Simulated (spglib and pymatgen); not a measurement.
**IrRu3: one structure**

Space group P6₃/mmc (No. 194); a = b = 5.4246 Å, c = 4.3080 Å, α = β = 90.00°, γ = 120.00°

```csv
atom,site,symmetry,x,y,z
Ru,6h,mm2,0.1658,0.3316,0.2500
Ir,2d,-6m2,0.6667,0.3333,0.2500
```

Problem. Which lines does a powder of this crystal give with Ag Kα radiation (λ = 0.560885 Å)?

Solution. Simulated powder pattern, Ag Kα, λ = 0.560885 Å (kinematic, ideal powder, no thermal factors, no anomalous dispersion; the 30 strongest lines at most, above 1 %, up to 2θ = 30°):

| 2θ (°) | I/Imax (%) | hkl |
|---|---|---|
| 6.84 | 3.2 | (1 0 -1 0) |
| 10.13 | 9.3 | (1 0 -1 1) |
| 11.87 | 4.2 | (1 1 -2 0) |
| 13.71 | 24 | (2 0 -2 0) |
| 14.96 | 25 | (0002) |
| 15.63 | 100 | (2 0 -2 1) |
| 19.14 | 2.7 | (1 1 -2 2) |
| 19.67 | 3.6 | (2 1 -3 1) |
| 20.35 | 16 | (2 0 -2 2) |
| 20.63 | 1.1 | (3 0 -3 0) |
| 23.57 | 1.2 | (1 0 -1 3) |
| 23.87 | 19 | (2 2 -4 0) |
| 25.58 | 1.2 | (3 0 -3 2) |
| 25.99 | 1.8 | (3 1 -4 1) |
| 26.46 | 21 | (2 0 -2 3) |
| 27.63 | 3.1 | (4 0 -4 0) |
| 28.29 | 23 | (2 2 -4 2) |
| 28.66 | 16 | (4 0 -4 1) |
| 29.09 | 1.2 | (2 1 -3 3) |

Structure: Materials Project mp-862620, relaxed with DFT. Analysis: spglib and pymatgen, 0.01 Å.
